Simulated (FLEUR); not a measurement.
One base run on NiIr (R-3m, 2 atoms in the cell) and variants with one or two settings moved

```
CELL_PARAMETERS angstrom
      1.33099     0.76845     4.11279
     -1.33099     0.76845     4.11279
      0.00000    -1.53689     4.11279
ATOMIC_POSITIONS crystal
  Ni 0.50000 0.50000 0.50000
  Ir 0.00000 0.00000 0.00000
```

Base run A: FLEUR with PBEsol, all-electron FLAPW (FLEUR), scalar-relativistic valence, self-consistent single point.

Its settings: Kmax = 3.5 1/bohr; GmaxXC = 12.2 1/bohr; xcFunctional = PBEs; jspins = 1; l_soc = F; mode = hist; fermiSmearingEnergy = 0.00367493 Htr; mesh (inpgen div1-3) = 10 10 10; inpgen gamma flag = true; Gmax = 12.2 1/bohr; numbands = 0; maxIterBroyd = 25; imix = Anderson; alpha = 0.05; precondParam = 0; minDistance = 1e-05 me/bohr^3; ctail = T; kcrel = 0; coretail_lmax = 0; theta = 0.

The starting cell comes from a database of computed structures (which also holds hypothetical and non-ambient phases and stackings), without a prior relaxation at this level. Spin-orbit coupling is off. Spin polarisation is off. Values depend on the basis (sphere radii, cutoffs, local orbitals), which need not be converged.

ΔF is the free energy per atom less that of run A. 

Run A gave: k-points 116; basis size 131.

Runs:
- B: parallel starting moments (2 0 μB); jspins: 1 → 2; start_moment: default → {Ni1: 2.0, Ir2: 0.0} muB
- C: fermiSmearingEnergy: 0.00367493 Htr → 0.00110248 Htr; kpt_div: 10 10 10 → 12 12 12
- D: numbands: 0 → 20
- E: Gmax: 12.2 1/bohr → 8.6 1/bohr; GmaxXC: 12.2 1/bohr → 8.6 1/bohr
- F: Kmax: 3.5 1/bohr → 4.63 1/bohr; Gmax: 12.2 1/bohr → 16.2 1/bohr; GmaxXC: 12.2 1/bohr → 16.2 1/bohr
- G: fermiSmearingEnergy: 0.00367493 Htr → 0.00091873 Htr
- H: kpt_div: 10 10 10 → 8 8 8; kpt_gamma: true → false
- I: Gmax: 12.2 1/bohr → 14 1/bohr; GmaxXC: 12.2 1/bohr → 14 1/bohr
- J: gridPoints: {Ni: 783, Ir: 783} → {Ni: 1175, Ir: 1175}; logIncrement: {Ni: 0.016, Ir: 0.017} → {Ni: 0.01067, Ir: 0.01133}
- K: coretail_lmax: 0 → 99
- L: lmax: {Ni: 8, Ir: 8} → {Ni: 6, Ir: 6}

**Question.** What does run G change against A?

**Answer.** The free energy goes up by 23.1 meV/atom.

**Question.** What does run H change against A?

**Answer.** The free energy goes up by 1.7 meV/atom.

```tsv
run	ΔF (meV/atom)	k-points	basis size
A	0.00	116	131
B	0.00	116	131
C	26.4	189	129
D	0.00	116	131
E	0.31	116	131
F	-198.3	116	300
G	23.1	116	131
H	1.67	60	130
I	0.02	116	131
J	-0.97	116	131
K	0.01	116	131
L	-7.9	116	131
```
